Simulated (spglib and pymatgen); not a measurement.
## Rb₂NiO₂: a form to analyse

Given:

```
Rb2NiO2
1.0
   -2.07744     2.07744     6.54924
    2.07744    -2.07744     6.54924
    2.07744     2.07744    -6.54924
Rb Ni O
2 1 2
Cartesian
  0.00000   0.00000   4.55893
  0.00000   0.00000   8.53956
  0.00000   0.00000   0.00000
  0.00000   0.00000  11.40892
  0.00000   0.00000   1.68957
```

### Question
Reduce this cell to its standard setting and name the space group.

### Answer
Tetragonal, point group 4/mmm, Pearson symbol tI10; the primitive cell holds 5 atoms. Sites, in one of the equivalent choices of origin:

Space group I4/mmm (No. 139); a = b = 4.1549 Å, c = 13.0985 Å, α = β = γ = 90.00°

```
atom  site  symmetry       x       y       z
----  ----  --------  ------  ------  ------
Rb      4e       4mm  0.0000  0.0000  0.3481
Ni      2a     4/mmm  0.0000  0.0000  0.0000
O       4e       4mm  0.0000  0.0000  0.1290
```

Coordinates from mp-19167 of the Materials Project (computed, not measured). Analysis: spglib and pymatgen, 0.01 Å.
